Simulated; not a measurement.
# Li2HgTe2 (built on the sites of a database entry of K2HgO2): a soft mode frozen in, part 2 of 3

Aim: this structure of Li2HgTe2 (built on the sites of a database entry of K2HgO2) is to be tested for unstable modes, and one is followed downhill.

DFT LDA, scalar-relativistic, plane waves, PAW.

So far. Step 4 (The mode frozen in, largest atomic shift 0.6 Å): The run ends at a pressure of -0.89 GPa, with forces up to 0.14 eV/Å. Step 5 (Energy along the mode, all amplitudes (two of the runs …): The lowest of the steps tried is the last one, at 0.6 Å, 18.5 meV/atom below the parent; the bottom of the well need not coincide with a step.

The structure was built from a prototype and need not be the compound's stable phase.

## Step 6: Relaxation from the frozen mode

Starting from the lowest point found, all atoms and the cell are let go, so that strain and other modes of the same symmetry can join in.

input.yaml

```yaml
crystal:
  lattice:
    - [-2.0546133287, 2.0546133287, 8.2513960859]
    - [2.0546133287, -2.0546133287, 8.2513960859]
    - [2.0546133287, 2.0546133287, -8.2513960859]
  atoms:
    - { symbol: Li, position: [0.209356438, 0.4093503382, -0.0513999948] }
    - { symbol: Li, position: [0.790643562, 0.5906496618, 0.0513999948] }
    - { symbol: Hg, position: [0.0, 0.0, 0.0] }
    - { symbol: Te, position: [0.2699661929, 0.0901816197, 0.0462060399] }
    - { symbol: Te, position: [0.7300338071, 0.9098183803, -0.0462060399] }
kpoints:
  mp_grid: { grid: [12, 12, 12] }
hamiltonian:
  xc: lda
scf:
  occupations: { method: gaussian, width: 0.01 }
output:
  forces: true
  stress: true
  eigenvalues: true
  write_density: true
  write_potential: true
  elf: true
  volumetric_format: npy
relax:
  adjacent_minimum: "off"
  f_tol: 0.002
  max_steps: 120
  cell: { stress_tol: 0.03 }
```

Launch:

```bash
> dft run input.yaml --threads 8 --pin off --max-ram 14336MiB --backend cpu --events-out ev --progress --plain --runs-dir out
```

Numbers of over 12 decimals in the logs are rounded to 6 here.

The log of the run:

```text
[...]
Crystal: 5 atoms, lattice volume = 139.331 Å³
Basis set: ecut = 420 eV, 2727 PW (Γ), FFT grids on a1−a2, a2, a1+a3
Bands: 35, of which v1, the nominal top of the filled ones, is band 29 counted from 1 (28 counted from 0)
Symmetry: 2 space group operations
[...]
k-points: 868 of 1728
[...]
SCF iter   1: F=—  HF=-27582.689292 eV  |F-HF|=—  |Δ(HF+E_count)|=         —  Δρ=4.37e-3  dr2=1.46e-2  ethr=1.77e-3  ⟨swp⟩=7.6  Hψ=132460  notcnv=0
[...]
SCF iter   7: F=-27582.677283 eV  HF=-27582.677283 eV  |F-HF|=1.71e-8  |Δ(HF+E_count)|=   1.11e-7  Δρ=6.87e-6  dr2=8.19e-8  ethr=1.72e-10  ⟨swp⟩=12.6  Hψ=235992  notcnv=0
SCF 1 converged in 7 iterations: F = -27582.677283 eV  dr2 = 8.19e-8
[...]
relax step   1: F+E_penalty+E_count = -27582.67728258 eV  Δ(F+E_penalty+E_count) = +0.000e0 eV  max|allowed force component| = 1.208e-1 eV/Å  Δτ_max = 0.0000 Å  P = -0.894 GPa  Ω = 139.331 Å³  (7 SCF iters, dr2 threshold 1.00e-7 eV, accepted)
Crystal: 5 atoms, lattice volume = 133.612 Å³
Basis set: ecut = 420 eV, 2599 PW (Γ), FFT grids on a1−a2, a2, a1+a3
[...]
iter 1 solved again at ethr=2.90e-4 eV; its pass at ethr=3.10e-3 eV (dr2=1.68e-1 eV) is discarded
[...]
SCF iter   6: F=-27582.744865 eV  HF=-27582.744865 eV  |F-HF|=8.31e-8  |Δ(HF+E_count)|=   4.38e-7  Δρ=1.05e-5  dr2=1.66e-7  ethr=8.62e-10  ⟨swp⟩=14.7  Hψ=239215  notcnv=0
SCF 2 converged in 6 iterations: F = -27582.744865 eV  dr2 = 1.66e-7
relax step   2: F+E_penalty+E_count = -27582.74486476 eV  Δ(F+E_penalty+E_count) = -6.758e-2 eV  max|allowed force component| = 8.252e-2 eV/Å  Δτ_max = 0.0907 Å  P = +0.478 GPa  Ω = 133.612 Å³  energy of the carried Pulay correction = +8.791e-4 eV  (6 SCF iters, dr2 threshold 5.00e-7 eV, accepted)
Crystal: 5 atoms, lattice volume = 133.433 Å³
Basis set: ecut = 420 eV, 2605 PW (Γ), FFT grids on a1−a2, a2, a1+a3
[...]
SCF iter   6: F=-27582.787703 eV  HF=-27582.787703 eV  |F-HF|=6.60e-8  |Δ(HF+E_count)|=   5.87e-7  Δρ=1.35e-5  dr2=2.89e-7  ethr=8.62e-10  ⟨swp⟩=12.0  Hψ=240139  notcnv=0
SCF 3 converged in 6 iterations: F = -27582.787703 eV  dr2 = 2.89e-7
relax step   3: F+E_penalty+E_count = -27582.78770304 eV  Δ(F+E_penalty+E_count) = -4.284e-2 eV  max|allowed force component| = 6.569e-2 eV/Å  Δτ_max = 0.0832 Å  P = +0.206 GPa  Ω = 133.433 Å³  energy of the carried Pulay correction = +9.076e-4 eV  (6 SCF iters, dr2 threshold 5.00e-7 eV, accepted)
[... from here on, the SCF cycles and remarks between the steps are left out ...]
relax step   4: F+E_penalty+E_count = -27582.85676457 eV  Δ(F+E_penalty+E_count) = -6.906e-2 eV  max|allowed force component| = 1.964e-1 eV/Å  Δτ_max = 0.1630 Å  P = -0.628 GPa  Ω = 131.248 Å³  energy of the carried Pulay correction = +1.259e-3 eV  (6 SCF iters, dr2 threshold 5.00e-7 eV, accepted)
relax step   5: F+E_penalty+E_count = -27582.90604884 eV  Δ(F+E_penalty+E_count) = -4.928e-2 eV  max|allowed force component| = 6.962e-2 eV/Å  Δτ_max = 0.0925 Å  P = -0.052 GPa  Ω = 126.735 Å³  energy of the carried Pulay correction = +2.015e-3 eV  (6 SCF iters, dr2 threshold 5.00e-7 eV, accepted)
relax step   6: F+E_penalty+E_count = -27582.87769901 eV  Δ(F+E_penalty+E_count) = +2.835e-2 eV  max|allowed force component| = 2.795e-1 eV/Å  Δτ_max = 0.1949 Å  P = -0.536 GPa  Ω = 125.372 Å³  energy of the carried Pulay correction = +2.251e-3 eV  (6 SCF iters, dr2 threshold 3.20e-7 eV, rejected (line search))
relax step   7: F+E_penalty+E_count = -27582.91117304 eV  Δ(F+E_penalty+E_count) = -5.124e-3 eV  max|allowed force component| = 9.957e-2 eV/Å  Δτ_max = 0.0473 Å  P = +0.160 GPa  Ω = 126.108 Å³  energy of the carried Pulay correction = +2.123e-3 eV  (10 SCF iters, accepted)
relax step   8: F+E_penalty+E_count = -27582.91323446 eV  Δ(F+E_penalty+E_count) = -2.061e-3 eV  max|allowed force component| = 2.100e-2 eV/Å  Δτ_max = 0.0541 Å  P = +0.044 GPa  Ω = 125.780 Å³  energy of the carried Pulay correction = +2.180e-3 eV  (5 SCF iters, dr2 threshold 5.00e-7 eV, accepted)
relax step   9: F+E_penalty+E_count = -27582.91487271 eV  Δ(F+E_penalty+E_count) = -1.638e-3 eV  max|allowed force component| = 1.148e-2 eV/Å  Δτ_max = 0.0447 Å  P = -0.038 GPa  Ω = 126.275 Å³  energy of the carried Pulay correction = +2.094e-3 eV  (6 SCF iters, dr2 threshold 1.38e-7 eV, accepted)
relax step  10: F+E_penalty+E_count = -27582.91572539 eV  Δ(F+E_penalty+E_count) = -8.527e-4 eV  max|allowed force component| = 1.396e-2 eV/Å  Δτ_max = 0.0340 Å  P = +0.034 GPa  Ω = 126.257 Å³  energy of the carried Pulay correction = +2.097e-3 eV  (5 SCF iters, dr2 threshold 7.42e-8 eV, accepted)
relax step  11: F+E_penalty+E_count = -27582.91584796 eV  Δ(F+E_penalty+E_count) = -1.226e-4 eV  max|allowed force component| = 5.535e-2 eV/Å  Δτ_max = 0.0872 Å  P = -0.112 GPa  Ω = 126.453 Å³  energy of the carried Pulay correction = +2.063e-3 eV  (6 SCF iters, dr2 threshold 4.12e-8 eV, accepted)
relax step  12: F+E_penalty+E_count = -27582.91637237 eV  Δ(F+E_penalty+E_count) = -5.244e-4 eV  max|allowed force component| = 4.732e-3 eV/Å  Δτ_max = 0.0409 Å  P = +0.011 GPa  Ω = 126.405 Å³  energy of the carried Pulay correction = +2.071e-3 eV  (5 SCF iters, dr2 threshold 2.83e-7 eV, accepted)
relax step  13: F+E_penalty+E_count = -27582.91651029 eV  Δ(F+E_penalty+E_count) = -1.379e-4 eV  max|allowed force component| = 5.468e-3 eV/Å  Δτ_max = 0.0188 Å  P = -0.008 GPa  Ω = 126.500 Å³  energy of the carried Pulay correction = +2.055e-3 eV  (7 SCF iters, dr2 threshold 1.40e-9 eV, accepted)
relax step  14: F+E_penalty+E_count = -27582.91129206 eV  Δ(F+E_penalty+E_count) = +5.218e-3 eV  max|allowed force component| = 1.810e-1 eV/Å  Δτ_max = 0.1539 Å  P = -0.299 GPa  Ω = 126.864 Å³  energy of the carried Pulay correction = +1.993e-3 eV  (8 SCF iters, dr2 threshold 1.87e-9 eV, rejected (line search))
relax step  15: F+E_penalty+E_count = -27582.91660613 eV  Δ(F+E_penalty+E_count) = -9.584e-5 eV  max|allowed force component| = 6.617e-3 eV/Å  Δτ_max = 0.0224 Å  P = -0.007 GPa  Ω = 126.616 Å³  energy of the carried Pulay correction = +2.035e-3 eV  (10 SCF iters, accepted)
relax step  16: F+E_penalty+E_count = -27582.91657124 eV  Δ(F+E_penalty+E_count) = +3.489e-5 eV  max|allowed force component| = 9.020e-3 eV/Å  Δτ_max = 0.0703 Å  P = +0.018 GPa  Ω = 126.741 Å³  energy of the carried Pulay correction = +2.014e-3 eV  (7 SCF iters, dr2 threshold 2.74e-9 eV, rejected (line search))
relax step  17: F+E_penalty+E_count = -27582.91675399 eV  Δ(F+E_penalty+E_count) = -1.479e-4 eV  max|allowed force component| = 9.393e-3 eV/Å  Δτ_max = 0.0344 Å  P = +0.021 GPa  Ω = 126.610 Å³  energy of the carried Pulay correction = +2.036e-3 eV  (8 SCF iters, accepted)
relax step  18: F+E_penalty+E_count = -27582.91674098 eV  Δ(F+E_penalty+E_count) = +1.301e-5 eV  max|allowed force component| = 2.483e-2 eV/Å  Δτ_max = 0.0491 Å  P = -0.048 GPa  Ω = 126.808 Å³  energy of the carried Pulay correction = +2.002e-3 eV  (6 SCF iters, dr2 threshold 1.01e-8 eV, accepted)
relax step  19: F+E_penalty+E_count = -27582.91683211 eV  Δ(F+E_penalty+E_count) = -9.114e-5 eV  max|allowed force component| = 3.340e-3 eV/Å  Δτ_max = 0.0168 Å  P = +0.004 GPa  Ω = 126.709 Å³  energy of the carried Pulay correction = +2.019e-3 eV  (5 SCF iters, dr2 threshold 4.73e-8 eV, accepted)
relax step  20: F+E_penalty+E_count = -27582.91681223 eV  Δ(F+E_penalty+E_count) = +1.989e-5 eV  max|allowed force component| = 8.316e-3 eV/Å  Δτ_max = 0.0133 Å  P = -0.010 GPa  Ω = 126.728 Å³  energy of the carried Pulay correction = +2.016e-3 eV  (6 SCF iters, dr2 threshold 6.97e-10 eV, rejected (line search))
relax step  21: F+E_penalty+E_count = -27582.91684980 eV  Δ(F+E_penalty+E_count) = -1.769e-5 eV  max|allowed force component| = 1.616e-3 eV/Å  Δτ_max = 0.0066 Å  P = +0.000 GPa  Ω = 126.707 Å³  energy of the carried Pulay correction = +2.020e-3 eV  (8 SCF iters, accepted)
relax step  22: F+E_penalty+E_count = -27582.91685106 eV  Δ(F+E_penalty+E_count) = -1.254e-6 eV  max|allowed force component| = 3.335e-3 eV/Å  Δτ_max = 0.0200 Å  P = -0.018 GPa  Ω = 126.764 Å³  energy of the carried Pulay correction = +2.010e-3 eV  (8 SCF iters, accepted)
relax step  23: F+E_penalty+E_count = -27582.91686484 eV  Δ(F+E_penalty+E_count) = -1.378e-5 eV  max|allowed force component| = 1.708e-3 eV/Å  Δτ_max = 0.0029 Å  P = -0.002 GPa  Ω = 126.723 Å³  energy of the carried Pulay correction = +2.017e-3 eV  (5 SCF iters, dr2 threshold 4.64e-9 eV, accepted)
relax step  24: F+E_penalty+E_count = -27582.91686488 eV  Δ(F+E_penalty+E_count) = -4.201e-8 eV  max|allowed force component| = 8.436e-4 eV/Å  Δτ_max = 0.0038 Å  P = -0.002 GPa  Ω = 126.735 Å³  energy of the carried Pulay correction = +2.015e-3 eV  (7 SCF iters, accepted)
relax step  25: F+E_penalty+E_count = -27582.91686686 eV  Δ(F+E_penalty+E_count) = -1.982e-6 eV  max|allowed force component| = 5.899e-4 eV/Å  Δτ_max = 0.0036 Å  P = +0.002 GPa  Ω = 126.726 Å³  energy of the carried Pulay correction = +2.016e-3 eV  (6 SCF iters, accepted)
[...]
SCF iter   6: F=-27582.916359 eV  HF=-27582.916359 eV  |F-HF|=3.64e-12  |Δ(HF+E_count)|=  2.91e-11  Δρ=3.08e-8  dr2=1.71e-12  ethr=1.00e-12  ⟨swp⟩=6.0  Hψ=121673  notcnv=0
SCF 26 converged in 6 iterations: F = -27582.916359 eV  dr2 = 1.71e-12
relax step  26: F+E_penalty+E_count = -27582.91635909 eV  Δ(F+E_penalty+E_count) = +5.078e-4 eV  max|allowed force component| = 5.369e-4 eV/Å  Δτ_max = 0.0000 Å  P = -0.007 GPa  Ω = 126.726 Å³  stress off target by 1.78e-2 GPa  SCF on the basis re-selected at this cell (its energy is not comparable with the rows above)  (6 SCF iters)
basis re-selected at this cell: Δ(F+E_penalty+E_count) = +5.078e-4 eV, ΔP = -0.009 GPa vs the last step (what re-selecting the basis moved, of the pressure what is left beyond the Pulay correction that the steps carried, after the strain that the cell walked since its last selection, with what the two solves' SCF thresholds leave and, on support functions, any second-order correction that the steps lacked; it is no measure of the basis error at this ecutwfc). The dense FFT grid was sized anew with the basis: this SCF ran on 40×54×30 points, the steps before it on 40×60×30, so part of this shift can come from that change (see relax.cell in the input reference). [rest of the remark cut]
SCF converged after 6 iterations
Free energy (F): -27582.916359 eV
[...]
Internal energy: -27582.916359 eV  (E = F + TS)
E sigma→0 (E₀):  -27582.916359 eV
Fermi energy:    7.516959 eV
[...]
--- Forces (eV/Å), atoms counted from 1 ---
  atom   1  Li     0.00001339     0.00017486    -0.00017570
  atom   2  Li    -0.00001339    -0.00017486     0.00017570
  atom   3  Hg     0.00000000     0.00000000     0.00000000
  atom   4  Te     0.00001643     0.00007773     0.00053685
  atom   5  Te    -0.00001643    -0.00007773    -0.00053685
  max |Σ_I F_I| component: 0.00e0 eV/Å
--- Stress (GPa, compression-positive) ---
       -0.007477       0.000395      -0.000068
        0.000395      -0.003560       0.010885
       -0.000068       0.010885      -0.009476
  P = ⅓ Tr σ = -0.0068 GPa (-0.068 kbar)
--- Band table (eV; the first three rows and the last of 868) ---
  k-point 0: bands = [... 25 lower, 6.0730, 6.2583, 6.4811, 6.4964, 8.2131, 9.9865, 11.3894, 11.5514, ... 2 higher]
  k-point 1: bands = [... 25 lower, 5.7398, 6.1890, 6.2865, 6.6353, 8.3856, 10.0965, 11.5975, 11.7919, ... 2 higher]
  k-point 2: bands = [... 25 lower, 5.2477, 5.7210, 5.9255, 6.4999, 8.6514, 10.6083, 11.0359, 12.3517, ... 2 higher]
  k-point 867: bands = [... 25 lower, 5.5678, 6.2739, 6.5455, 7.1327, 9.7774, 10.0473, 10.9929, 11.9596, ... 2 higher]
--- Relaxed structure (25 steps of the walk, 21 accepted, 1 SCFs on fresh bases) ---
  F+E_penalty+E_count = -27582.91635909 eV   max|allowed force component| = 5.369e-4 eV/Å   (the final SCF, on the basis selected at the relaxed cell)
  cell:  # Å, volume = 126.7265 Å³
    - [-2.105682, 3.034893, 7.797024]
    - [2.103523, -1.022264, 7.295338]
    - [2.105360, 1.021942, -7.295876]
  atoms:
    - { symbol: Li, position: [0.121852, 0.327909, -0.205759] }
    - { symbol: Li, position: [0.878148, 0.672091, 0.205759] }
    - { symbol: Hg, position: [0.0, 0.0, 0.0] }
    - { symbol: Te, position: [0.361111, 0.149665, 0.211110] }
    - { symbol: Te, position: [0.638889, 0.850335, -0.211110] }
```

It took 14 min on 8 threads of Arm Neoverse V2, shared host; peak memory 2.8 GiB; 1.9 h of CPU time.

The steps of the relaxation (22 of 26):

```csv
step,energy less that of the first step (eV),largest force component (eV/Å),pressure (GPa),volume (Å³)
1,0.0000,0.1208,-0.89,139.33
2,-0.0676,0.0825,0.48,133.61
3,-0.1104,0.0657,0.21,133.43
5,-0.2288,0.0696,-0.05,126.74
6,-0.2004,0.2795,-0.54,125.37
7,-0.2339,0.0996,0.16,126.11
8,-0.2360,0.0210,0.04,125.78
9,-0.2376,0.0115,-0.04,126.27
11,-0.2386,0.0553,-0.11,126.45
12,-0.2391,0.0047,0.01,126.41
13,-0.2392,0.0055,-0.01,126.50
14,-0.2340,0.1810,-0.30,126.86
15,-0.2393,0.0066,-0.01,126.62
16,-0.2393,0.0090,0.02,126.74
18,-0.2395,0.0248,-0.05,126.81
19,-0.2395,0.0033,0.00,126.71
20,-0.2395,0.0083,-0.01,126.73
21,-0.2396,0.0016,0.00,126.71
22,-0.2396,0.0033,-0.02,126.76
24,-0.2396,0.0008,0.00,126.74
25,-0.2396,0.0006,0.00,126.73
26*,-0.2391,0.0005,-0.01,126.73
```

Relaxation steps marked * repeat the geometry before them on a plane-wave basis chosen anew for their cell, so energy and pressure can jump there. Other such steps can lie between the rows shown. Relaxation steps 6, 14, 16, 20 were tried and not accepted.

Forces are held to the 2 operations that the run works with; a distortion that breaks them can't arise in this run.

```csv
cell as run,before,after,change
a (Å),8.748,8.628,-1.4 %
b (Å),8.748,7.661,-12.4 %
c (Å),8.748,7.662,-12.4 %
α (°),152.83,148.11,-3.1 %
β (°),152.83,151.72,-0.7 %
γ (°),38.80,41.70,+7.5 %
volume (Å³/atom),27.87,25.35,-9.0 %
```

The atoms that moved most (Å, as changes of fractional coordinates times the final cell):

```csv
atom,dx,dy,dz,length
Li1,-0.312,-0.340,-0.150,0.485
Li2,0.312,0.340,0.150,0.485
Te4,0.280,0.384,-0.059,0.479
Te5,-0.280,-0.384,0.059,0.479
```

Final coordinates:

```xyz
5
Lattice="-2.1057 3.0349 7.7970 2.1035 -1.0223 7.2953 2.1054 1.0219 -7.2959" Properties=species:S:1:pos:R:3 pbc="T T T"
Li    0.0000   -0.1757    4.8435
Li   -0.0021    2.1883   10.2489
Hg    0.0000    0.0000    0.0000
Te   -0.0011    1.1587    2.3672
Te   -0.0011    0.8539   12.7251
```

Numbers from this step:

```yaml
pressure: -0.006838 GPa
gap_on_the_k_mesh: 0.1406 eV
volume_per_atom: 25.35 Å³
```

ELF in the ab plane of the cell as run, not the conventional one, at fractional z = 0.206, with atoms of Li and Te within 0.2 Å of it. It is the smooth field of the valence electrons, not physical close to the nuclei.

Values, 11 rows by 16 columns, each cell a mean:
```
0.33 0.25 0.34 0.38 0.31 0.33 0.48 0.57 0.65 0.73 0.44 0.18 0.49 0.74 0.72 0.58
0.42 0.18 0.15 0.20 0.22 0.19 0.19 0.36 0.59 0.71 0.57 0.14 0.09 0.34 0.66 0.67
0.40 0.20 0.12 0.18 0.20 0.14 0.08 0.07 0.14 0.28 0.33 0.11 0.23 0.51 0.26 0.38
0.13 0.14 0.10 0.21 0.42 0.44 0.28 0.10 0.04 0.04 0.06 0.06 0.08 0.70 0.88 0.26
0.06 0.14 0.13 0.11 0.30 0.58 0.61 0.38 0.12 0.03 0.02 0.02 0.02 0.07 0.41 0.41
0.15 0.44 0.55 0.38 0.18 0.23 0.45 0.44 0.22 0.07 0.03 0.02 0.03 0.04 0.05 0.06
0.30 0.59 0.73 0.71 0.61 0.33 0.16 0.19 0.15 0.09 0.07 0.05 0.07 0.12 0.17 0.18
0.28 0.41 0.58 0.52 0.48 0.55 0.44 0.16 0.09 0.14 0.23 0.25 0.19 0.20 0.28 0.30
0.41 0.35 0.42 0.45 0.19 0.14 0.39 0.46 0.17 0.16 0.44 0.60 0.54 0.35 0.28 0.36
0.43 0.48 0.39 0.41 0.38 0.11 0.06 0.38 0.47 0.19 0.33 0.68 0.73 0.63 0.42 0.32
0.31 0.43 0.47 0.38 0.39 0.44 0.29 0.33 0.56 0.50 0.20 0.45 0.73 0.71 0.62 0.42
```
Columns run along a (8.6 Å), rows up along b (7.7 Å). Atoms in or near the plane, at fractional coordinates: Li at (0.88, 0.67), Te at (0.36, 0.15).

Valence density in the ab plane of the cell as run, not the conventional one, at fractional z = 0.206, with atoms of Li and Te within 0.2 Å of it. It is the smooth field of the valence electrons, not physical close to the nuclei.

Ten steps, logarithmic in the rise over the least value, from '0' (0 e/Å³) to '9' (15 e/Å³), each cell a mean:
```
113454321233322100112221
111233211112221100011221
110112211001111100001111
100001110000011000000111
000000000000000000133100
000000000000000000157510
000000000000000000037851
000000011000000000004773
000000001100000000000353
000000000100000000000011
001100000000000000000000
011111100000000000000000
011222210000000000000000
111233321100000000000111
211234543210000000000122
332234776321000011000123
554224799742000011111124
676433589973100011111123
577643368985210011222112
357763236886321001222211
235664223465421001122221
```
Columns run along a (8.6 Å), rows up along b (7.7 Å). Atoms in or near the plane, at fractional coordinates: Li at (0.88, 0.67), Te at (0.36, 0.15).

Electrostatic potential energy in the ab plane of the cell as run, not the conventional one, at fractional z = 0.206, with atoms of Li and Te within 0.2 Å of it. With pseudopotentials it is smooth inside the atoms' cores, unlike the true potential.

Ten even steps from '_' (-23 eV) to '@' (12 eV), each cell a mean:
```
@@%%##--..--**%%%%##==--==**%%@@@@@@@@%%%%%%%%%%
@@@@@@%%****##%%@@@@%%######%%@@@@@@@@@@@@%%%%%%
@@@@@@@@%%%%%%%%@@@@@@@@@@%%@@@@%%%%%%%%@@@@@@@@
@@@@@@@@@@@@@@@@@@@@@@@@@@@@@@@@%%%%####%%%%@@@@
@@@@@@@@@@@@@@@@@@@@@@@@@@@@@@@@@@%%++--==##%%@@
@@@@@@@@@@@@@@@@@@@@@@@@@@@@@@@@@@%%**::__::**%%
@@@@@@@@@@@@@@@@@@@@@@@@@@@@@@@@@@@@%%==____::##
%%@@@@@@@@@@@@@@@@@@@@@@@@@@@@@@@@@@@@##--____==
##%%@@@@@@@@@@@@@@@@@@@@@@@@@@@@@@@@@@%%##==::--
##%%@@@@@@@@@@@@@@@@@@@@@@@@@@@@@@@@@@@@%%%%****
%%%%@@@@@@@@@@@@@@@@@@@@@@@@@@@@@@@@@@@@@@@@%%%%
%%%%%%@@@@@@@@@@@@@@@@@@@@@@@@@@@@@@@@@@@@@@@@@@
@@@@%%%%%%%%%%@@@@@@@@@@@@@@@@@@@@@@@@@@@@@@@@@@
@@@@%%%%**==++##%%@@@@@@@@@@@@@@@@@@@@@@@@@@%%%%
%%%%%%%%==--====++%%@@@@@@@@@@@@@@@@@@@@@@%%%%%%
++##%%%%++--%%@@**==##@@@@@@@@@@@@@@@@@@@@%%##++
....==####--%%@@@@##==##@@@@@@@@@@@@@@@@@@@@##==
______--##++==@@@@@@##==%%@@@@@@@@%%%%%%@@@@%%++
::______--##++++@@@@@@++++%%@@@@@@%%%%%%%%%%%%##
**..______++##++++@@@@##--##@@@@@@@@%%####%%%%%%
%%**..____::####++==++++--**%%@@@@@@@@%%####%%%%
```
Columns run along a (8.6 Å; values clipped at the 3rd and 97th percentile), rows up along b (7.7 Å). Atoms in or near the plane, at fractional coordinates: Li at (0.88, 0.67), Te at (0.36, 0.15).

The distorted start has space group P-1; the relaxation ends in C2/m.

(Part 2 of 3 ends here.)

[Logs are printed without paths, hosts, clocks, repeated set-up lines and the standing remarks that a program may print on its own settings, such as how far it seeks lower states.]

[Hosts, paths, dates, database ids (printed as entryN), source tags and the programs' standing remarks are cut or masked in the printed files.]
